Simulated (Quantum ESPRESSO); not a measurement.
Field gradients of CsKICl from the PAW reconstruction of the field gradient on a scalar-relativistic PBE ground state (a modified build of Quantum ESPRESSO, JTH datasets), 25 Ha, k-mesh 5×5×3 through Γ:

```yaml
crystal:
  lattice:
    - [4.96615, 0.00000, 0.00000]
    - [0.00000, 4.96615, 0.00000]
    - [0.00000, 0.00000, 7.58451]
  atoms:
    - { symbol: K, position: [0.00000, 0.00000, 0.00000] }
    - { symbol: Cs, position: [0.50000, 0.50000, 0.50000] }
    - { symbol: I, position: [0.50000, 0.50000, 0.00000] }
    - { symbol: Cl, position: [0.00000, 0.00000, 0.50000] }
```
The cell was made here from a computed Materials Project entry: strained by +1 % along the unique axis and by -0.5 % across it, atoms relaxed (PBE without dispersion, pw.x of Quantum ESPRESSO, symmetry kept). The parent is CsKICl in P4/mmm; whether this form has been observed was not checked. Stability against distortions was not tested.

Vzz is the sum of three terms, each taken along its main axis: the smooth valence density, the ions (nucleus and frozen core) with the augmentation charges of all other spheres, and the all-electron minus smooth density in the atom's own sphere. The split hangs on the datasets.  Cores are frozen. Against all-electron runs on small test molecules, this scheme's |Vzz| missed by +10 % on K, −3 to −9 % on Cl. Cs, I had no test against all-electron runs. Spin–orbit coupling is left out, a limit on Cs, I.

```tsv
site	smooth valence density	ions and other spheres	own sphere	Vzz (a.u.)
K (atom 1)	0.026	-0.019	?	?
Cs (atom 2)	0.031	-0.029	?	?
I (atom 3)	0.012	-0.017	?	?
Cl (atom 4)	0.049	-0.037	?	?
```

**Question.** Complete the blanks.

**Answer.** 
- K (atom 1), own sphere: 0.116
- K (atom 1), Vzz (a.u.): 0.123
- Cs (atom 2), own sphere: 0.309
- Cs (atom 2), Vzz (a.u.): 0.311
- I (atom 3), own sphere: -0.512
- I (atom 3), Vzz (a.u.): -0.517
- Cl (atom 4), own sphere: 0.145
- Cl (atom 4), Vzz (a.u.): 0.158
